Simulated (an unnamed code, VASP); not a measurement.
# InP in two plane-wave programs

Aim: how closely do two programs agree when they are given the same cell, functional and k mesh?

Calculated with the unnamed code; plane waves, with VASP 6.6.1 beside it; relaxation of cell and atoms at PBEsol.

The database entry behind the starting cell differs from later determinations by our own check (0.1 to 0.3 % short, probably kX units), so it need not match the best structure at ambient conditions.

## (1) The structure

Symmetry: F-43m, No. 216, cubic system. Conventional cell: a = 5.861 Å, b = 5.861 Å, c = 5.861 Å, α = 90.00°, β = 90.00°, γ = 90.00°. Nearest to In lie 4 P at 2.54 Å. Nearest to P lie 4 In at 2.54 Å. Farther neighbours are not listed.

## (2) VASP: relaxation of cell and atoms, PBEsol

The relaxed volume is the usual yardstick between codes: its relative difference is about their pressure difference at one cell divided by the bulk modulus.

Lines of VASP's logs that name or quote its potential files are left out.

File INCAR:

```
SYSTEM = InP
PREC = Accurate
ENCUT = 400
EDIFF = 1E-07
NELM = 100
ISMEAR = 0
SIGMA = 0.05
LREAL = .FALSE.
ALGO = Normal
GGA = PS
NBANDS = 15
LORBIT = 11
LWAVE = .FALSE.
LCHARG = .FALSE.
KPAR = 16
IBRION = 2
NSW = 50
ISIF = 3
EDIFFG = -0.003
```

File POSCAR:

```
InP
1.0
    0.0000000000      2.9305000000      2.9305000000
    2.9305000000      0.0000000000      2.9305000000
    2.9305000000      2.9305000000      0.0000000000
In P
1 1
Direct
    0.0000000000      0.0000000000      0.0000000000
    0.2500000000      0.2500000000      0.2500000000
```

File KPOINTS:

```
Automatic mesh
0
Gamma
10 10 10
0 0 0
```

PAW data sets: In_d and P (PBE family, release 64).

Started as:

```bash
> mpirun -np 16 vasp_std
```

Numbers of over 12 decimals in the logs are rounded to 6 here.

Output:

```text
[banner, memory and clock lines left out]
running   16 mpi-ranks, on    1 nodes
 distrk:  each k-point on    1 cores,   16 groups
 distr:  one band on    1 cores,    1 groups

 POSCAR found type information on POSCAR InP
 POSCAR found :  2 types and       2 ions
|                                                                             |
|           W    W    AA    RRRRR   N    N  II  N    N   GGGG   !!!           |
|           W    W   A  A   R    R  NN   N  II  NN   N  G    G  !!!           |
|           W    W  A    A  R    R  N N  N  II  N N  N  G       !!!           |
|           W WW W  AAAAAA  RRRRR   N  N N  II  N  N N  G  GGG   !            |
|           WW  WW  A    A  R   R   N   NN  II  N   NN  G    G                |
|           W    W  A    A  R    R  N    N  II  N    N   GGGG   !!!           |
|                                                                             |
|     For optimal performance we recommend to set                             |
|       NCORE = 2 up to number-of-cores-per-socket                            |
|     NCORE specifies how many cores store one orbital (NPAR=cpu/NCORE).      |
|     This setting can greatly improve the performance of VASP for DFT.       |
|     The default, NCORE=1 might be grossly inefficient on modern             |
|     multi-core architectures or massively parallel machines. Do your        |
|     Unfortunately you need to use the default for GW and RPA                |
|     calculations (for HF NCORE is supported but not extensively tested      |
|     yet).                                                                   |
|                                                                             |

|                                                                             |
|               ----> ADVICE to this user running VASP <----                  |
|                                                                             |
|     You enforced a specific xc type in the INCAR file but a different       |
|     [... a line on the potential file left out ...]
|     I HOPE YOU KNOW WHAT YOU ARE DOING!                                     |
|                                                                             |

 LDA part: xc-table for (Slater+PW92), standard interpolation
 POSCAR, INCAR and KPOINTS ok, starting setup
 FFT: planning ... GRIDC
 FFT: planning ... GRID_SOFT
 FFT: planning ... GRID
 WAVECAR not read
 entering main loop
       N       E                     dE             d eps       ncg     rms          rms(c)
DAV:   1     0.103003761467E+03    0.10300E+03   -0.73716E+03  1417   0.111E+03
DAV:   2    -0.259287203329E+01   -0.10560E+03   -0.10169E+03  1529   0.276E+02
DAV:   3    -0.938668379472E+01   -0.67938E+01   -0.67613E+01  1858   0.747E+01
DAV:   4    -0.955338635609E+01   -0.16670E+00   -0.16666E+00  1793   0.128E+01
DAV:   5    -0.956082057414E+01   -0.74342E-02   -0.74340E-02  2120   0.227E+00    0.548E+00
DAV:   6    -0.919166378227E+01    0.36916E+00   -0.59713E-01  2274   0.142E+01    0.323E+00
DAV:   7    -0.915735914600E+01    0.34305E-01   -0.14596E-01  2006   0.358E+00    0.112E+00
DAV:   8    -0.915462204568E+01    0.27371E-02   -0.14562E-02  1827   0.151E+00    0.328E-01
DAV:   9    -0.915482439177E+01   -0.20235E-03   -0.12869E-03  1860   0.445E-01    0.159E-01
DAV:  10    -0.915486994490E+01   -0.45553E-04   -0.16334E-04  2232   0.132E-01    0.108E-01
DAV:  11    -0.915489458033E+01   -0.24635E-04   -0.29005E-05  1720   0.596E-02    0.169E-02
DAV:  12    -0.915489447642E+01    0.10390E-06   -0.71038E-06  1907   0.457E-02    0.123E-02
DAV:  13    -0.915489450759E+01   -0.31166E-07   -0.56186E-07  1669   0.542E-03
   1 F= -.91548945E+01 E0= -.91548945E+01  d E =-.915489E+01
 curvature:   0.00 expect dE= 0.000E+00 dE for cont linesearch  0.000E+00
 trial: gam= 0.00000 g(F)=  0.114E-46 g(S)=  0.249E-02 ort = 0.000E+00 (trialstep = 0.100E+01)
 search vector abs. value=  0.249E-02
 bond charge predicted
       N       E                     dE             d eps       ncg     rms          rms(c)
DAV:   1    -0.918449037986E+01   -0.29596E-01   -0.68705E-01  1767   0.169E+01    0.112E+00
DAV:   2    -0.915981078701E+01    0.24680E-01   -0.47417E-02  1767   0.506E+00    0.398E-01
DAV:   3    -0.915557706780E+01    0.42337E-02   -0.11887E-02  1879   0.236E+00    0.235E-01
DAV:   4    -0.915557964647E+01   -0.25787E-05   -0.65862E-04  1529   0.236E-01    0.181E-01
DAV:   5    -0.915547945095E+01    0.10020E-03   -0.65089E-05  1735   0.777E-02    0.781E-02
DAV:   6    -0.915546190811E+01    0.17543E-04   -0.26624E-05  2108   0.576E-02    0.113E-02
DAV:   7    -0.915546276782E+01   -0.85971E-06   -0.35231E-06  1845   0.256E-02    0.236E-03
DAV:   8    -0.915546265109E+01    0.11672E-06   -0.34529E-07  1571   0.133E-02    0.486E-04
DAV:   9    -0.915546268760E+01   -0.36509E-07   -0.24035E-08   908   0.131E-03
   2 F= -.91554627E+01 E0= -.91554627E+01  d E =-.568180E-03
 trial-energy change:   -0.000568  1 .order   -0.000569   -0.002493    0.001355
 step:   0.6479(harm=  0.6479)  dis= 0.00000  next Energy=    -9.155702 (dE=-0.808E-03)
 bond charge predicted
       N       E                     dE             d eps       ncg     rms          rms(c)
DAV:   1    -0.915932056736E+01   -0.38579E-02   -0.83779E-02  1767   0.577E+00    0.405E-01
DAV:   2    -0.915621398686E+01    0.31066E-02   -0.60298E-03  1774   0.186E+00    0.139E-01
DAV:   3    -0.915570535234E+01    0.50863E-03   -0.13977E-03  1879   0.816E-01    0.849E-02
DAV:   4    -0.915570639095E+01   -0.10386E-05   -0.76440E-05  1529   0.800E-02    0.636E-02
DAV:   5    -0.915570064322E+01    0.57477E-05   -0.79009E-06  1781   0.271E-02    0.254E-02
DAV:   6    -0.915570202722E+01   -0.13840E-05   -0.28150E-06  2206   0.194E-02    0.445E-03
DAV:   7    -0.915570166052E+01    0.36670E-06   -0.33737E-07  1592   0.729E-03    0.769E-04
DAV:   8    -0.915570170144E+01   -0.40922E-07   -0.29478E-08   831   0.414E-03
   3 F= -.91557017E+01 E0= -.91557017E+01  d E =-.807194E-03
 curvature:  -0.32 expect dE=-0.154E-07 dE for cont linesearch -0.154E-07
 trial: gam=-0.00435 g(F)=  0.220E-46 g(S)=  0.476E-07 ort = 0.109E-04 (trialstep = 0.930E+00)
 search vector abs. value=  0.101E-09
 reached required accuracy - stopping structural energy minimisation
```

OUTCAR, selected parts (step 2):

```text
ion  position               nearest neighbor table
   1  0.000  0.000  0.000-   2 2.54   2 2.54   2 2.54   2 2.54
   2  0.250  0.250  0.250-   1 2.54   1 2.54   1 2.54   1 2.54

  LATTYP: Found a face centered cubic cell.
 ALAT       =     5.8610000000

 Subroutine GETGRP returns: Found 24 space group operations
 (whereof 24 operations were pure point group operations)

The static configuration has the point symmetry T_d .

 Found     47 irreducible k-points:

   k-points           NKPTS =     47   k-points in BZ     NKDIM =     47   number of bands    NBANDS=     15

   dimension x,y,z NGX =    28 NGY =   28 NGZ =   28
   dimension x,y,z NGXF=    56 NGYF=   56 NGZF=   56

   ENCUT  =  400.0 eV  29.40 Ry    5.42 a.u.   6.76  6.76  6.76*2*pi/ulx,y,z

   NELECT =      18.0000    total number of electrons

 k-points in reciprocal lattice and weights: Automatic mesh
   0.00000000  0.00000000  0.00000000       0.001
   0.10000000  0.00000000  0.00000000       0.008
   0.20000000  0.00000000  0.00000000       0.008
   0.30000000  0.00000000  0.00000000       0.008
   0.40000000  0.00000000  0.00000000       0.008
   0.50000000  0.00000000  0.00000000       0.004
   0.10000000  0.10000000  0.00000000       0.006
   0.20000000  0.10000000  0.00000000       0.024
   0.30000000  0.10000000  0.00000000       0.024
[...]
-0.30000000  0.40000000  0.20000000       0.024
  -0.30000000  0.50000000  0.20000000       0.012

 average (electrostatic) potential at core
       1 -95.5759       2 -82.8404

 E-fermi :   5.2402

 k-point     1 :       0.0000    0.0000    0.0000
  band No.  band energies     occupation
    ...
      5      -8.9839      2.00000
      6      -6.4921      2.00000
      7       4.9968      2.00000
      8       4.9968      2.00000
      9       4.9968      2.00000
     10       5.5648      0.00000
     11       9.0129      0.00000
     12       9.0129      0.00000
     13       9.0129      0.00000
     14      13.3118      0.00000
    ...

 k-point     2 :       0.1000    0.0000    0.0000
  band No.  band energies     occupation
    ...
      5      -8.9839      2.00000
      6      -6.3777      2.00000
      7       3.8003      2.00000
      8       4.8719      2.00000
      9       4.8719      2.00000
     10       6.3880      0.00000
     11       9.0676      0.00000
     12       9.2005      0.00000
     13       9.2005      0.00000
     14      13.8923      0.00000
    ...

 k-point     3 :       0.2000    0.0000    0.0000
  band No.  band energies     occupation
    ...
      5      -8.9829      2.00000
      6      -6.0487      2.00000
      7       2.2702      2.00000
      8       4.5893      2.00000
      9       4.5893      2.00000
     10       6.7170      0.00000
     11       9.5751      0.00000
     12       9.5751      0.00000
     13       9.6742      0.00000
     14      13.4687      0.00000
    ...

  Total        0.0008114      0.0008114      0.0008114     -0.0000000     -0.0000000     -0.0000000
  in kB        0.0256055      0.0256055      0.0256055     -0.0000000     -0.0000000     -0.0000000
  external PRESSURE =       0.0256055 kB  Pullay stress =       0.0000000 kB

  energy-cutoff  :      400.00
  volume of cell :       50.77
      direct lattice vectors                 reciprocal lattice vectors
    -0.000000000  2.939000227  2.939000227    -0.170125880  0.170125880  0.170125880
     2.939000227  0.000000000  2.939000227     0.170125880 -0.170125880  0.170125880
     2.939000227  2.939000227 -0.000000000     0.170125880  0.170125880 -0.170125880

 POSITION                                       TOTAL-FORCE (eV/Angst)
 -----------------------------------------------------------------------------------
     -0.00000      0.00000      0.00000        -0.000000     -0.000000     -0.000000
      1.46950      1.46950      1.46950         0.000000      0.000000      0.000000
 -----------------------------------------------------------------------------------
    total drift:                                0.000000      0.000000      0.000000

  FREE ENERGIE OF THE ION-ELECTRON SYSTEM (eV)
  ---------------------------------------------------
  free  energy   TOTEN  =        -9.1557017014 eV

  energy  without entropy=       -9.1557017014  energy(sigma->0) =       -9.15570170

 reached required accuracy - stopping structural energy minimisation

 total charge
# of ion       s       p       d       tot
------------------------------------------
    1        0.830   0.766   9.899  11.495
    2        1.029   1.472   0.000   2.501
--------------------------------------------------
tot          1.859   2.238   9.899  13.996

[... 3 further parts left out ...]
```

## (3) the unnamed code: relaxation of cell and atoms, PBEsol

The unnamed code runs on its default PAW (the set named soft_2) files.

The same cell, functional, mesh and smearing now go to the unnamed code, which takes its cutoff from its data sets.

File input.yaml:

```yaml
crystal:
  lattice:
    - [0.0, 2.9305, 2.9305]
    - [2.9305, 0.0, 2.9305]
    - [2.9305, 2.9305, 0.0]
  atoms:
    - { symbol: In, position: [0.0, 0.0, 0.0] }
    - { symbol: P, position: [0.25, 0.25, 0.25] }
hamiltonian:
  xc: pbesol
  pseudopotentials: { kind: paw }
kpoints:
  mp_grid: { grid: [10, 10, 10] }
scf:
  occupations: { method: gaussian, width: 0.05 }
relax:
  f_tol: 0.01
  max_steps: 60
  cell: { stress_tol: 0.05 }
output:
  forces: true
  stress: true
```

Started as:

```bash
> dft run input.yaml --threads 4 --pin off --max-ram 9216MiB --backend cpu --events-out ev --progress --plain --runs-dir out
```

Output:

```text
Engine: dft, aarch64-unknown-linux-gnu
Pseudopotentials: kind: paw
Pseudopotential: In, paw, valence charge 13, recommended cutoff 420 eV (normal), In.paw
Pseudopotential: P, paw, valence charge 5, recommended cutoff 420 eV (normal), P.paw
Functional definition: PBEsol
  exchange = pbesol_x
  correlation = pbesol_c
Crystal: 2 atoms, lattice volume = 50.333 Å³
Basis set: ecut = 420 eV, 941 PW (Γ), exchange–correlation on 60×60×60 points (8 copies of the dense FFT grid, shifted against one another)
Bands: 13, of which v1, the nominal top of the filled ones, is band 9 counted from 1 (8 counted from 0)
Symmetry: 24 space group operations
Space group: F-43m (ITA 216), of the structure as read, at distance tolerance 3.7e-5 Å
k-points: 47 of 1000 (time reversal used)
Non-local potential: In, projectors of the file, l = 0: 2, l = 1: 2, l = 2: 2, l = 3: 2
Non-local potential: P, projectors of the file, l = 0: 2, l = 1: 2, l = 2: 2
PAW form: soft (Blöchl's): semilocal exchange-correlation on the pseudo side does not see the compensation charge
PAW frozen core: In, regenerated for the run's functional, and the local potential with it (the file was generated under x = pbe(κ = 0.804, μ = 0.219515), c = pbe(β = 0.066725))
PAW frozen core: P, regenerated for the run's functional, and the local potential with it (the file was generated under x = pbe(κ = 0.804, μ = 0.219515), c = pbe(β = 0.066725))
PAW one-centre angular grid: In, 590 points (default); XC on 64 Gauss nodes
PAW one-centre angular grid: P, 110 points (default); XC on 64 Gauss nodes
Initial density: superposition of atomic densities (neutral atoms: chi_scale 0, normalization atom), corrected by the library's trained network
Initial wavefunctions: pseudopotential atomic-orbital guess
Functional: x = pbesol(κ = 0.804, μ = 0.123457), c = pbesol(β = 0.046)
SCF iter   1: F=—  HF=-6265.875981 eV  |F-HF|=—  |Δ(HF+E_count)|=         —  Δρ=5.44e-3  dr2=2.66e-2  ethr=1.77e-3  ⟨swp⟩=6.4  Hψ=4099  notcnv=0
preconditioner: auto → none  [insulator: Δε(μ)=0.573 eV  Ē_g=14.629 eV  σ=0.050 eV  W_gap=1.00  n_scr=14 (ndim 8)  ℏωp=22.2 eV  f_vac=0.021  D(μ)=0.00/eV (n_scr^D=0)  ε∞_Penn≈3.3]
SCF iter   2: F=—  HF=-6265.866501 eV  |F-HF|=—  |Δ(HF+E_count)|=   9.48e-3  Δρ=1.83e-3  dr2=1.53e-3  ethr=1.48e-4  ⟨swp⟩=2.6  Hψ=1335  notcnv=0
SCF iter   3: F=—  HF=-6265.866118 eV  |F-HF|=—  |Δ(HF+E_count)|=   3.83e-4  Δρ=5.12e-4  dr2=1.56e-4  ethr=8.52e-6  ⟨swp⟩=2.0  Hψ=1108  notcnv=0
SCF iter   4: F=—  HF=-6265.866133 eV  |F-HF|=—  |Δ(HF+E_count)|=   1.55e-5  Δρ=2.39e-4  dr2=2.79e-5  ethr=8.67e-7  ⟨swp⟩=2.1  Hψ=726  notcnv=0
SCF iter   5: F=—  HF=-6265.866144 eV  |F-HF|=—  |Δ(HF+E_count)|=   1.05e-5  Δρ=4.16e-5  dr2=1.25e-6  ethr=1.55e-7  ⟨swp⟩=2.1  Hψ=758  notcnv=0
SCF iter   6: F=-6265.866144 eV  HF=-6265.866144 eV  |F-HF|=2.44e-9  |Δ(HF+E_count)|=   2.28e-7  Δρ=3.93e-6  dr2=6.06e-9  ethr=5.56e-10  ⟨swp⟩=4.1  Hψ=2603  notcnv=0
SCF 1 converged in 6 iterations: F = -6265.866144 eV  dr2 = 6.06e-9
  greatest PAW one-centre occupation: 0.981 electrons in one spin orbital (limit 2), on the In atom at site 0 (counted from 0), in its partial waves of l = 2
relax step   1: F+E_penalty+E_count = -6265.86614423 eV  Δ(F+E_penalty+E_count) = +0.000e0 eV  max|allowed force component| = 2.405e-16 eV/Å  Δτ_max = 0.0000 Å  P = +0.606 GPa  Ω = 50.333 Å³  (6 SCF iters, dr2 threshold 1.00e-7 eV, accepted)
[...]
relax step   2: F+E_penalty+E_count = -6265.86684858 eV  Δ(F+E_penalty+E_count) = -7.043e-4 eV  max|allowed force component| = 4.626e-17 eV/Å  Δτ_max = 0.0000 Å  P = -0.086 GPa  Ω = 50.847 Å³  energy of the carried Pulay correction = -1.191e-4 eV  (5 SCF iters, dr2 threshold 2.00e-7 eV, accepted)
[...]
relax step   3: F+E_penalty+E_count = -6265.86688088 eV  Δ(F+E_penalty+E_count) = -3.230e-5 eV  max|allowed force component| = 4.626e-17 eV/Å  Δτ_max = 0.0000 Å  P = -0.001 GPa  Ω = 50.783 Å³  energy of the carried Pulay correction = -1.043e-4 eV  (4 SCF iters, dr2 threshold 1.84e-8 eV, accepted)
[...]
relax step   4: F+E_penalty+E_count = -6265.86698814 eV  Δ(F+E_penalty+E_count) = -1.073e-4 eV  max|allowed force component| = 4.857e-17 eV/Å  Δτ_max = 0.0000 Å  P = -0.000 GPa  Ω = 50.783 Å³  stress off target by 4.90e-4 GPa  SCF on the basis re-selected at this cell (its energy is not comparable with the rows above)  (5 SCF iters)
basis re-selected at this cell: Δ(F+E_penalty+E_count) = -1.073e-4 eV, ΔP = +0.001 GPa vs the last step (what re-selecting the basis moved, of the pressure what is left beyond the Pulay correction that the steps carried, after the strain that the cell walked since its last selection, with what the two solves' SCF thresholds leave and, on support functions, any second-order correction that the steps lacked; it is no m [...]
SCF converged after 5 iterations
Free energy (F): -6265.866988 eV
Harris-Foulkes:  -6265.866988 eV  (|F-HF|=3.64e-12)
Internal energy: -6265.866988 eV  (E = F + TS)
E sigma→0 (E₀):  -6265.866988 eV
Fermi energy:    7.067087 eV
--- Per-component energies (eV) ---
  E_band       = -55.547670
  E_kinetic    = 313.351751
  E_local      = -1404.387393  (includes V_loc(G=0)·N_el)
  E_nonlocal   = 402.763894
  E_hartree    = 552.282781
  E_xc         = -274.036936
  E_vxc        = -160.068195  (∫ρ·V_xc dr)
  E_paw        = -4639.027215  (= ΣΔE_a)
  E_vpaw       = -311.773401  (= ΣTr[D̂ρ^β])
  E_aug_tail   = 0.000029  (compensation charges beyond the density's cutoff)
  E_ewald      = -1217.095898
  E_core_change = 0.281999  (= ΣΔE_core)
  E_smearing   = -0.000000  (= −TS)
  E_closure    = 0.000000  (closes the sum)
  Σ components = -6265.866988   (vs F -6265.866988, Δ=0.00e0)
--- Forces (eV/Å), atoms counted from 1 ---
  atom   1  In     0.00000000     0.00000000    -0.00000000
  atom   2  P     -0.00000000    -0.00000000     0.00000000
  max |Σ_I F_I| component: 3.70e-17 eV/Å
--- Stress (GPa, compression-positive) ---
       -0.000490      -0.000000       0.000000
       -0.000000      -0.000490       0.000000
       -0.000000       0.000000      -0.000490
  P = ⅓ Tr σ = -0.0005 GPa (-0.005 kbar)
--- Relaxed structure (3 steps of the walk, 3 accepted, 1 SCFs on fresh bases) ---
  F+E_penalty+E_count = -6265.86698814 eV   max|allowed force component| = 4.857e-17 eV/Å   (the final SCF, on the basis selected at the relaxed cell)
  cell:  # Å, volume = 50.7828 Å³
    - [0, 2.939198, 2.939198]
    - [2.939198, 0, 2.939198]
    - [2.939198, 2.939198, 0]
  atoms:
    - { symbol: In, position: [0, 0, 0] }
    - { symbol: P, position: [0.25, 0.25, 0.25] }
```

Run time: 2.4 s. Hardware: 4 threads of Arm Neoverse V2, shared host; peak memory 0.36 GiB; 8.4 s of CPU time.

## (4) Differences

Known differences besides the PAW data sets themselves: both relaxations stop at a tolerance, which leaves soft axes loose, and VASP keeps its plane-wave basis; the cutoff is 420 eV in the unnamed code and 400 eV in VASP; the unnamed code makes its cores anew for this functional, VASP keeps those of its PBE data sets; VASP leaves aspherical gradient terms in its spheres out (LASPH is not set), the unnamed code keeps them; the unnamed code adds a Pulay correction to the stress that steers its cell, VASP none. Total energies have different zeros and are not compared.

Both answers:

```tsv
quantity	unnamed code	VASP	difference
volume (Å³)	50.78	50.77	+0.02 %
edge a after relaxation, in the typed setting (Å)	4.157	4.156	+0.01 %
```

The walks stopped with 0.00 GPa left in the unnamed code and 0.00 GPa in VASP; each walk ends within a tolerance, so the volume difference is uncertain by about these residues over the bulk modulus, most in soft cells.

## (5) Outcome

| Property | Result |
| --- | --- |
| difference in volume (relaxation of cell and atoms, PBEsol) | 0.020 % |

The difference in volume is 0.020 % (relaxation of cell and atoms, PBEsol), within the 1.2 % picked in this series as the mark of a large difference, as far as the stopping tolerances let one tell. Differences of this kind measure data sets and numerical settings, not the functional's error against experiment.

[Lines on the potential files, build, host, timing and source positions are cut from VASP's logs without a mark.]

[Logs are printed without paths, hosts, clocks, repeated set-up lines and the standing remarks that a program may print on its own settings, such as how far it seeks lower states.]

[Hosts, paths, dates, database ids (printed as entryN), source tags and the programs' standing remarks are cut or masked in the printed files.]
